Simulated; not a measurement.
System: Si$_{2}$H$_{5}$, charge -1, singlet. Si2H5- (SMILES [SiH2-][SiH3]).
B3LYP-D3(BJ)/def2-TZVP minimum from the program:
```
Si
H 1 1.5081
H 1 1.5081 2 102.00
H 1 1.5114 2 101.54 3 -104.60
Si 1 2.3756 2 113.27 4 -133.32
H 5 1.5360 1 92.66 2 74.81
H 5 1.5360 6 94.69 1 -92.90
```
Charge -1, spin multiplicity 1.

Total energies in aug-cc-pV(D+d)Z, 14 correlated electrons, 10 frozen orbitals. UHF or UKS for unpaired electrons; spin-orbit terms are left out. Correlated methods leave the cores frozen. No relativity.

```csv
method,program,energy (Eh),minus CCSDT(Q) (mEh)
HF,unnamed code,-580.75785,300.58
MP2,unnamed code,-580.99579,62.63
CCSD,unnamed code,-581.04660,11.82
CCSD(T),unnamed code,-581.05635,2.08
CCSDT(Q),unnamed code,-581.05843,0.00
```

Rough core times of the program's runs on a shared machine: CCSD(T) under 20 s, CCSDT(Q) 10 min.
